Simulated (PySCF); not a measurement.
B(AsH2)(H)(OMe) (CH6AsBO), SMILES [AsH2]BOC. Atoms are numbered in the order given.

```xyz
10

B      0.4073     0.4736    -0.6092
As    -0.1938    -0.0412     1.2785
H     -1.6018    -0.4791     0.8850
H     -0.6124     1.3771     1.6581
H      1.1463     1.4223    -0.7756
O      0.0641    -0.3122    -1.6395
C      0.5094    -0.1066    -2.9702
H      1.0582    -0.9997    -3.3074
H     -0.3655     0.0331    -3.6239
H      1.1663     0.7758    -3.0440
```
Charge 0, spin multiplicity 1.

Coordinates come from a B3LYP-D3(BJ)/def2-SVP optimisation. The structure was generated by enumeration, and PubChem lists no compound with its InChIKey, so it may never have been made. Other conformers were not sampled.

Method: TDDFT-PBE/def2-SVPD (PySCF).

Vertical excitations. Isolated molecule, no solvent.

| state | energy (eV) | λ (nm) | f | main pairs |
|---|---|---|---|---|
| S1 | 4.78 | 259 | 0.050 | HOMO→LUMO 97 % |
| S2 | 5.74 | 216 | 0.025 | HOMO→LUMO+1 94 % |
| S3 | 5.90 | 210 | 0.042 | HOMO−1→LUMO 92 % |
| S4 | 6.18 | 201 | 0.018 | HOMO→LUMO+2 86 % |
| S5 | 6.27 | 198 | 0.111 | HOMO→LUMO+3 89 % |
| S6 | 6.93 | 179 | 0.029 | HOMO−3→LUMO 51 %, HOMO−2→LUMO 37 %, HOMO−1→LUMO+1 8 % |
| S7 | 6.96 | 178 | 0.030 | HOMO−1→LUMO+1 67 %, HOMO→LUMO+5 12 % |
| S8 | 6.99 | 177 | 0.174 | HOMO→LUMO+4 71 % |
| S9 | 7.09 | 175 | 0.044 | HOMO→LUMO+5 76 % |
| S10 | 7.17 | 173 | 0.014 | HOMO−4→LUMO 53 %, HOMO−1→LUMO+2 15 %, HOMO−2→LUMO 14 %, HOMO−3→LUMO 12 % |
| T1 | 4.03 | 308 | 0 | HOMO→LUMO 99 % |
| T2 | 5.34 | 232 | 0 | HOMO−1→LUMO 94 % |
| T3 | 5.37 | 231 | 0 | HOMO→LUMO+1 85 % |
| T4 | 5.63 | 220 | 0 | HOMO→LUMO+2 85 % |
Triplets are in the Tamm–Dancoff approximation, which puts them higher than full response would, so one can lie above its singlet here.
